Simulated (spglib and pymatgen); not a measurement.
DyCuSi in P6₃/mmc

```cif
data_Cu2Dy2Si2
_chemical_formula_sum 'Dy2 Si2 Cu2'
_space_group_name_H-M_alt 'P63/mmc'
_space_group_IT_number 194
_space_group_name_Hall '-P 6c 2c'
_cell_length_a 4.10679
_cell_length_b 4.10679
_cell_length_c 7.54379
_cell_angle_alpha 90.000
_cell_angle_beta 90.000
_cell_angle_gamma 120.000
loop_
_atom_site_label
_atom_site_type_symbol
_atom_site_symmetry_multiplicity
_atom_site_Wyckoff_symbol
_atom_site_fract_x
_atom_site_fract_y
_atom_site_fract_z
_atom_site_occupancy
Dy1 Dy 2 a 0.00000 0.00000 0.00000 1
Si1 Si 2 d 0.66667 0.33333 0.25000 1
Cu1 Cu 2 c 0.33333 0.66667 0.25000 1
```

How many optical modes are there at Γ, of which symmetry, and which show in IR and Raman spectra?

Point group 6/mmm, 6 atoms in the primitive cell, 18 modes. Γ = 2B1g + 2E2g + 3A2u + B2u + 3E1u + E2u. Acoustic: A2u + E1u. IR active: 2A2u + 2E1u. Raman active: 2E2g. Silent: 2B1g + B2u + E2u. (Labels as in phonopy's character tables, standard setting.)

Coordinates from mp-5365 of the Materials Project (computed, not measured). By spglib and pymatgen, symprec 0.01 Å.
